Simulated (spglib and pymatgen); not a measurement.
Space group I4₁/a, origin choice 1 (No. 88); a = 5.1257 Å, b = 5.1257 Å, c = 11.6167 Å, α = 90.00°, β = 90.00°, γ = 90.00°

```json
[
 {"atom": "Nd", "site": "4a", "symmetry": "-4..", "x": "0.0000", "y": "0.0000", "z": "0.0000"},
 {"atom": "As", "site": "4b", "symmetry": "-4..", "x": "0.0000", "y": "0.0000", "z": "0.5000"},
 {"atom": "O", "site": "16f", "symmetry": "1", "x": "0.2539", "y": "0.3630", "z": "0.0778"}
]
```

Task: Treat the ions as point charges Nd +3, As +5, O -2: what are the Madelung potentials and the lattice sum per formula unit?

Result: Ewald energy -286.41 eV per NdAsO4 (-27634 kJ/mol). Potentials: Nd (4a) -30.87 V, As (4b) -55.13 V, O (16f) 25.57 V (zero of potential: the cell average). This is the point-charge term alone, without repulsion, polarisation or covalency.

The structure is the DFT-relaxed one (GGA, GGA+U or r2SCAN) of Materials Project entry mp-1095216. By spglib and pymatgen, symprec 0.01 Å.
